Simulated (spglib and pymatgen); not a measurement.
```cif
data_C4Cr2Sc2
_chemical_formula_sum 'Sc2 Cr2 C4'
_space_group_name_H-M_alt 'P63/mmc'
_space_group_IT_number 194
_space_group_name_Hall '-P 6c 2c'
_cell_length_a 3.24638
_cell_length_b 3.24638
_cell_length_c 9.01090
_cell_angle_alpha 90.000
_cell_angle_beta 90.000
_cell_angle_gamma 120.000
loop_
_atom_site_label
_atom_site_type_symbol
_atom_site_symmetry_multiplicity
_atom_site_Wyckoff_symbol
_atom_site_fract_x
_atom_site_fract_y
_atom_site_fract_z
_atom_site_occupancy
Sc1 Sc 2 a 0.00000 0.00000 0.00000 1
Cr1 Cr 2 c 0.33333 0.66667 0.25000 1
C1 C 4 f 0.66667 0.33333 0.16574 1
```

Question: How many optical modes are there at Γ, of which symmetry, and which show in IR and Raman spectra?

Answer: Point group 6/mmm, 8 atoms in the primitive cell, 24 modes. Γ = A1g + 2B1g + E1g + 2E2g + 3A2u + 2B2u + 3E1u + 2E2u. Acoustic: A2u + E1u. IR active: 2A2u + 2E1u. Raman active: A1g + E1g + 2E2g. Silent: 2B1g + 2B2u + 2E2u. (Labels as in phonopy's character tables, standard setting.)

Question: Can this crystal be polar, piezoelectric or chiral, and how many independent tensor components has it?

Answer: 
| Property | Value |
|---|---|
| Point group | 6/mmm |
| Centre of inversion | yes |
| Chiral (Sohncke) group | no |
| Spontaneous polarisation | forbidden |
| Dielectric tensor | 2 independent; non-zero ε11, ε22, ε33 |
| Piezoelectric tensor | all zero |
| Elastic tensor | 5 independent; non-zero C11, C12, C13, C22, C23, C33, C44, C55, C66 |

(Cartesian frame: a along x, b in the xy plane; Voigt indices.)

Structure: Materials Project mp-4992, relaxed with DFT. By spglib and pymatgen, symprec 0.01 Å.
